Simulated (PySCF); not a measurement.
C2HF4, charge +1, singlet, geometry from GFN2-xTB (a state made from the parent by changing its charge); DF-R2SCAN/6-31G* (PySCF).

PySCF was given this input:
```python
from pyscf import gto, scf, dft

mol = gto.M(
    atom='''
F     1.21847854   -1.25912768    0.18892919
C     0.71699438   -0.14123909   -0.08720669
F     1.52571455    0.72625040   -0.50054188
C    -0.77317531    0.06414834   -0.15981613
F    -1.45496355   -0.71136926    0.66033986
F    -1.13970605    1.32584409   -0.04713228
H    -1.00862588   -0.27183330   -1.23221713
''',
    basis='6-31g*',
    charge=1,
    verbose=4,
)

mf = dft.RKS(mol)
mf.xc = 'r2scan'
mf = mf.density_fit(auxbasis='def2-universal-jkfit')
mf.kernel()
```

Problem. Write the output that PySCF gives for this input, abridged.

Solution. 
```
PySCF version 2.14.0

[INPUT] verbose = 4
[INPUT] num. atoms = 7
[INPUT] num. electrons = 48
[INPUT] charge = 1
[INPUT] spin (= nelec alpha-beta = 2S) = 0
[INPUT] symmetry False subgroup None
[INPUT] Mole.unit = angstrom
[INPUT] Symbol           X                Y                Z      unit          X                Y                Z       unit  Magmom
[INPUT]  1 F      1.218478540000  -1.259127680000   0.188929190000 AA    2.302590729260  -2.379406471059   0.357024426036 Bohr   0.0
[INPUT]  2 C      0.716994380000  -0.141239090000  -0.087206690000 AA    1.354923011052  -0.266903198183  -0.164796760330 Bohr   0.0
[INPUT]  3 F      1.525714550000   0.726250400000  -0.500541880000 AA    2.883182643764   1.372414353856  -0.945887067075 Bohr   0.0
[INPUT]  4 C     -0.773175310000   0.064148340000  -0.159816130000 AA   -1.461089582176   0.121222793945  -0.302008715988 Bohr   0.0
[INPUT]  5 F     -1.454963550000  -0.711369260000   0.660339860000 AA   -2.749482630725  -1.344293074835   1.247861484534 Bohr   0.0
[INPUT]  6 F     -1.139706050000   1.325844090000  -0.047132280000 AA   -2.153732297010   2.505482213973  -0.089067100826 Bohr   0.0
[INPUT]  7 H     -1.008625880000  -0.271833300000  -1.232217130000 AA   -1.906026675348  -0.513690488537  -2.328552901698 Bohr   0.0

nuclear repulsion = 256.989472631003
number of shells = 38
number of NR pGTOs = 166
number of NR cGTOs = 86
basis = 6-31g*
ecp = {}

******** <class 'pyscf.df.df_jk.DFRKS'> ********
method = DFRKS
initial guess = minao
damping factor = 0
level_shift factor = 0
DIIS = <class 'pyscf.scf.diis.CDIIS'>
diis_start_cycle = 1
diis_space = 8
diis_damp = 0
SCF conv_tol = 1e-09
SCF conv_tol_grad = None
SCF max_cycles = 50
direct_scf = False
XC library pyscf.dft.libxc version 7.1.2
    S. Lehtola, C. Steigemann, M. J. T. Oliveira, and M. A. L. Marques,  SoftwareX 7, 1–5 (2018)
XC functionals = r2scan
    J. W. Furness, A. D. Kaplan, J. Ning, J. P. Perdew, and J. Sun,  J. Phys. Chem. Lett. 11, 8208–8215 (2020)
    J. W. Furness, A. D. Kaplan, J. Ning, J. P. Perdew, and J. Sun,  J. Phys. Chem. Lett. 11, 9248–9248 (2020)
    J. W. Furness, A. D. Kaplan, J. Ning, J. P. Perdew, and J. Sun,  J. Phys. Chem. Lett. 11, 8208–8215 (2020)
    J. W. Furness, A. D. Kaplan, J. Ning, J. P. Perdew, and J. Sun,  J. Phys. Chem. Lett. 11, 9248–9248 (2020)
radial grids:
    Treutler-Ahlrichs [JCP 102, 346 (1995); DOI:10.1063/1.469408] (M4) radial grids

becke partition: Becke, JCP 88, 2547 (1988); DOI:10.1063/1.454033
pruning grids: <function nwchem_prune>
grids dens level: 3
symmetrized grids: False
atomic radii adjust function: <function treutler_atomic_radii_adjust>
small_rho_cutoff = 0
Set gradient conv threshold to 3.16228e-05
Initial guess from minao.
tot grids = 95096
init E= -476.877719431081
  HOMO = -0.349459384287297  LUMO = -0.109452558939909  gap/eV = 6.53092
cycle= 1 E= -475.358203761084  delta_E= 1.52  |g|= 1.03  |ddm|= 2.68
  HOMO = -0.517154951804618  LUMO = -0.51538229913645  gap/eV = 0.04824
cycle= 2 E= -473.697036742975  delta_E= 1.66  |g|= 2.92  |ddm|= 2.81
  HOMO = -0.609238343728155  LUMO = -0.392726975405068  gap/eV = 5.89157
cycle= 3 E= -475.507068425443  delta_E= -1.81  |g|= 0.527  |ddm|= 2.53
  HOMO = -0.564102830141743  LUMO = -0.425498061361811  gap/eV = 3.77163
cycle= 4 E= -475.560370360888  delta_E= -0.0533  |g|= 0.138  |ddm|= 0.519
  HOMO = -0.561952391186082  LUMO = -0.43117945069494  gap/eV = 3.55851
cycle= 5 E= -475.562457049024  delta_E= -0.00209  |g|= 0.0616  |ddm|= 0.101
  HOMO = -0.564004169295779  LUMO = -0.4275614305063  gap/eV = 3.71280
cycle= 6 E= -475.563303845433  delta_E= -0.000847  |g|= 0.0116  |ddm|= 0.0578
  HOMO = -0.564658353407069  LUMO = -0.428015314144335  gap/eV = 3.71825
cycle= 7 E= -475.563329657104  delta_E= -2.58e-05  |g|= 0.00153  |ddm|= 0.00889
  HOMO = -0.564549374131028  LUMO = -0.427673456649029  gap/eV = 3.72458
cycle= 8 E= -475.563330162596  delta_E= -5.05e-07  |g|= 0.000407  |ddm|= 0.00213
  HOMO = -0.564579799948839  LUMO = -0.427728611469851  gap/eV = 3.72391
cycle= 9 E= -475.563330208179  delta_E= -4.56e-08  |g|= 6.35e-05  |ddm|= 0.000538
  HOMO = -0.564578197068085  LUMO = -0.427732650207437  gap/eV = 3.72376
cycle= 10 E= -475.56333020898  delta_E= -8e-10  |g|= 3.4e-05  |ddm|= 8.31e-05
  HOMO = -0.564577758629003  LUMO = -0.427732488463702  gap/eV = 3.72375
cycle= 11 E= -475.563330209162  delta_E= -1.82e-10  |g|= 9.99e-06  |ddm|= 2.57e-05
  HOMO = -0.564577221013823  LUMO = -0.42773260594933  gap/eV = 3.72373
Extra cycle  E= -475.5633302091  delta_E= 6.16e-11  |g|= 2.15e-05  |ddm|= 2e-05
converged SCF energy = -475.5633302091
```
